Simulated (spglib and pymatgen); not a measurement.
This cell was written in a non-standard basis with a shifted origin.

```
HfN
1.0
   -3.13391     0.00000     0.00000
    4.70087    -2.71405     5.41677
   -3.13391     0.00000     5.41677
Hf N
2 2
Cartesian
  2.05980  -2.02408   4.09524
 -1.07410  -0.21471   1.38680
 -2.64105  -1.11941   5.44943
  0.49286  -1.11941   2.74105
```

Q: Find the space group, the conventional cell and the occupied Wyckoff positions.

A: Hexagonal, point group 6/mmm, Pearson symbol hP4, NiAs type structure; the primitive cell holds 4 atoms. Sites, in one of the equivalent choices of origin:

Space group P6₃/mmc (No. 194); a = b = 3.134 Å, c = 5.417 Å, α = β = 90.00°, γ = 120.00°

```
atom  site  symmetry       x       y       z
----  ----  --------  ------  ------  ------
Hf      2c      -6m2  0.3333  0.6667  0.2500
N       2a      -3m.  0.0000  0.0000  0.0000
```

Coordinates from mp-1096994 of the Materials Project (computed, not measured). (spglib and pymatgen; tolerance 0.01 Å.)
